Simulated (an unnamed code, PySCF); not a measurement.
Reaction (SMILES): Cc1cccc(C)n1 [2,6-dimethylpyridine] + 7 C (CH4) + N (NH3) → 2 C=C (C2H4) [ethene] + C=N (CH3N) + 4 CC (C2H6) + CN (CH5N)
Structures are relaxed separately at B3LYP-D3(BJ)/def2-TZVP in the unnamed code. Frequencies are from the unnamed code or PySCF. Unstable Hartree-Fock reference: Cc1cccc(C)n1.

Wanted: bond separation energy (enthalpy at 298 K, with B3LYP-D3(BJ) rigid-rotor harmonic-oscillator terms), in kcal/mol. Correlated levels leave the core frozen unless marked. No spin-orbit coupling. No relativistic terms. Basis-set limits of correlation are two-point, X^-3; Hartree-Fock from the larger set. [CCSD(T)-MP2]/basis is that difference in the basis named.

From measured enthalpies of formation at 298 K: 82.9 kcal/mol (Cc1cccc(C)n1 13.9, CRC Handbook; C (CH4) -17.8, ATcT 1.112; C=C (C2H4) 12.6, ATcT 1.112; C=N (CH3N) 21.2, ATcT 1.112; CC (C2H6) -20.0, ATcT 1.112; CN (CH5N) -5.0, ATcT 1.112; N (NH3) -10.9, ATcT 1.112). It holds spin-orbit effects, which the calculations lack, and core correlation, which the frozen-core levels lack. This is an older compilation, not checked against later work.

```
level                                                     program  bond separation energy (kcal/mol)  error against measurement
-------------------------------------------------  --------------  ---------------------------------  -------------------------
BLYP-D4/def2-TZVPD                                unnamed + dftd4                               86.5                        3.6
PBE0-D4/def2-TZVP                                 unnamed + dftd4                               86.8                        3.9
PBE0/def2-TZVPD                                           unnamed                               84.2                        1.3
r2SCAN0-D4/def2-TZVPD                             unnamed + dftd4                               88.9                        6.0
HSE06/def2-TZVPD                                          unnamed                               84.3                        1.4
RI-MP2/cc-pVTZ                                            unnamed                               92.6                        9.7
RI-MP2/CBS(cc-pVTZ,cc-pVQZ)+[CCSD(T)-MP2]/cc-pVTZ         unnamed                               81.4                       -1.5
```
